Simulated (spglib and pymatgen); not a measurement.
Space group F-43m (No. 216); a = 5.963 Å, b = 5.963 Å, c = 5.963 Å, α = 90.00°, β = 90.00°, γ = 90.00°

| atom | site | symmetry | x | y | z |
|---|---|---|---|---|---|
| Be | 4c | -43m | 0.2500 | 0.2500 | 0.2500 |
| Be | 16e | .3m | 0.6243 | 0.6243 | 0.6243 |
| Pt | 4a | -43m | 0.0000 | 0.0000 | 0.0000 |

Q: Decompose the zone-centre vibrations into irreducible representations and say which are IR or Raman active.

A: Point group -43m, 6 atoms in the primitive cell, 18 modes. Γ = A1 + E + T1 + 4T2. Acoustic: T2. IR active: 3T2. Raman active: A1 + E + 3T2. Silent: T1. (Labels as in phonopy's character tables, standard setting.)

The structure is the DFT-relaxed one (GGA, GGA+U or r2SCAN) of Materials Project entry mp-1072399. Analysis: spglib and pymatgen, 0.01 Å.
